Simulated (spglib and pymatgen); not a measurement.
A powder of Dy$_{5}$Sb$_{3}$ is hexagonal.

Simulated powder pattern, Co Kα, λ = 1.79026 Å (kinematic, ideal powder, no thermal factors, no anomalous dispersion; the 18 strongest lines at most, above 1 %, up to 2θ = 90°):

```tsv
2θ (°)	I/Imax (%)
26.49	7.6
33.24	16
35.28	34
35.89	20
39.16	100
40.20	52
40.74	82
51.83	8.3
58.57	22
62.58	14
63.32	9.8
63.37	25
65.38	15
69.78	9.7
74.62	8.0
79.61	15
81.63	7.9
83.71	13
```

Assign Miller indices and find the cell.

Centring P, a = b = 9.0236 Å, c = 6.2599 Å, α = β = 90.00°, γ = 120.00°. Lines: 26.49° (2 0 -2 0), 33.24° (0002), 35.28° (2 1 -3 0), 35.89° (1 0 -1 2), 39.16° (2 1 -3 1), 40.20° (3 0 -3 0), 40.74° (1 1 -2 2), 51.83° (3 1 -4 1), 58.57° (2 2 -4 2), 62.58° (3 2 -5 1), 63.32° (4 1 -5 0), 63.37° (2 1 -3 3), 65.38° (4 0 -4 2), 69.78° (0004), 74.62° (4 2 -6 0), 79.61° (5 0 -5 2), 81.63° (5 1 -6 1), 83.71° (3 0 -3 4). The structure behind the pattern has space group P6₃/mcm (No. 193); the lines alone need not fix it.

Coordinates from mp-1189399 of the Materials Project (computed, not measured). By spglib and pymatgen, symprec 0.01 Å.
